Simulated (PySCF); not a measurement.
Gas-phase reaction: 4 (CH3)3SiCl + C4H10 (n-butane) = 4 (CH3)3SiH + 2 CH + 2 CH2Cl2

Computed with PySCF and rigid-rotor harmonic-oscillator thermochemistry at 1 bar. S°(298 K) at PBE0/def2-TZVP differs from the NASA 1993 table for C4H10 (n-butane) (-9 J/mol/K); whether the harmonic model or the table's entry is off was not settled. † marks an energy on the PBE0/def2-TZVP geometry and frequencies; other levels use their own. 6-31G* has spherical d functions here. Open shells (unrestricted): CH (multiplicity 2, electronic degeneracy 4); the rest are closed-shell singlets. Spin-orbit splitting is ignored; it lowers the true energy and changes the entropy of CH. B3LYP is the form with VWN-RPA correlation. The harmonic model lacks anharmonicity and excited electronic states, which grow with temperature; levels with a mode under 35 cm⁻¹ are left out. Internal rotation in (CH3)3SiCl, C4H10 (n-butane), (CH3)3SiH is treated as a harmonic vibration of one conformer, which makes the entropy rough. Warning, spin contamination: CH (B3LYP/def2-TZVP†, M06-2X/def2-TZVP†, PBE/def2-TZVP†).

ΔH° and ΔS° at 298 K: B3LYP/6-31G* 1860 kJ, 485 J/K; B3LYP/def2-TZVP† 1835 kJ, 481 J/K; M06-2X/def2-TZVP† 1927 kJ, 481 J/K; PBE/def2-TZVP† 1910 kJ, 481 J/K.

Question: With the heat capacities included, give log10 K (1 bar) at 1000, 1200, 1400, 1800, 2500 K from B3LYP/6-31G*, B3LYP/def2-TZVP†, M06-2X/def2-TZVP†, PBE/def2-TZVP†.

Answer: 
```json
[
 {"T (K)": "1000", "B3LYP/6-31G*": "-71.7", "B3LYP/def2-TZVP†": "-70.6", "M06-2X/def2-TZVP†": "-75.4", "PBE/def2-TZVP†": "-74.5"},
 {"T (K)": "1200", "B3LYP/6-31G*": "-55.5", "B3LYP/def2-TZVP†": "-54.7", "M06-2X/def2-TZVP†": "-58.7", "PBE/def2-TZVP†": "-57.9"},
 {"T (K)": "1400", "B3LYP/6-31G*": "-44.0", "B3LYP/def2-TZVP†": "-43.3", "M06-2X/def2-TZVP†": "-46.7", "PBE/def2-TZVP†": "-46.1"},
 {"T (K)": "1800", "B3LYP/6-31G*": "-28.7", "B3LYP/def2-TZVP†": "-28.2", "M06-2X/def2-TZVP†": "-30.9", "PBE/def2-TZVP†": "-30.4"},
 {"T (K)": "2500", "B3LYP/6-31G*": "-13.8", "B3LYP/def2-TZVP†": "-13.6", "M06-2X/def2-TZVP†": "-15.5", "PBE/def2-TZVP†": "-15.1"}
]
```
